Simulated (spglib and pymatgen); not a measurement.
**TmGa5Co: one structure**

The cell below is in an arbitrary setting: basis, origin, orientation and order of atoms are not standard.

```
CELL_PARAMETERS angstrom
     -4.85616     2.16307    -4.09683
      4.99496     3.09472     6.70833
      2.09494     3.53131    -0.61875
ATOMIC_POSITIONS crystal
  Co 0.16657 0.15022 0.27004
  Ga 0.16657 0.65022 0.27004
  Ga 0.85664 0.65022 0.77004
  Ga 0.35664 0.15022 0.77004
  Ga 0.47650 0.65022 0.77004
  Ga 0.97650 0.15022 0.77004
  Tm 0.66657 0.15022 0.27004
```

Task: Reduce this cell to its standard setting and name the space group.

Result: Tetragonal, point group 4/mmm, Pearson symbol tP7; the primitive cell holds 7 atoms. Sites, in one of the equivalent choices of origin:

Space group P4/mmm (No. 123); a = b = 4.1523 Å, c = 6.7116 Å, α = β = γ = 90.00°

| atom | site | symmetry | x | y | z |
|---|---|---|---|---|---|
| Tm | 1a | 4/mmm | 0.0000 | 0.0000 | 0.0000 |
| Ga | 4i | 2mm. | 0.0000 | 0.5000 | 0.3099 |
| Ga | 1c | 4/mmm | 0.5000 | 0.5000 | 0.0000 |
| Co | 1b | 4/mmm | 0.0000 | 0.0000 | 0.5000 |

Structure: Materials Project mp-1025257, relaxed with DFT. (spglib and pymatgen; tolerance 0.01 Å.)
